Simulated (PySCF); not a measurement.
A structure optimised at B3LYP-D3(BJ)/def2-SVP, used in a PySCF frequency run:

```xyz
11

N      2.0757    -0.1842    -0.2136
B      0.6940    -0.3227    -0.1152
O     -0.1330    -1.1463    -0.8619
C     -1.3192    -0.5602    -0.2586
C     -0.5125     0.3120     0.7282
F     -0.7431     1.6751     0.6353
H      2.6038     0.4596     0.3602
H      2.6261    -0.6842    -0.9023
H     -1.9687    -1.3377     0.1769
H     -1.8883     0.0424    -0.9853
H     -0.6312     0.0071     1.7814
```
Charge 0, spin multiplicity 1.

**Question.** Write its SMILES and formula.

**Answer.** NB1OC[C@@H]1F, C2H5BFNO

**Question.** What are its rotational constants (standard atomic weights)?

**Answer.** 5.2012, 3.3768, 2.2053 GHz
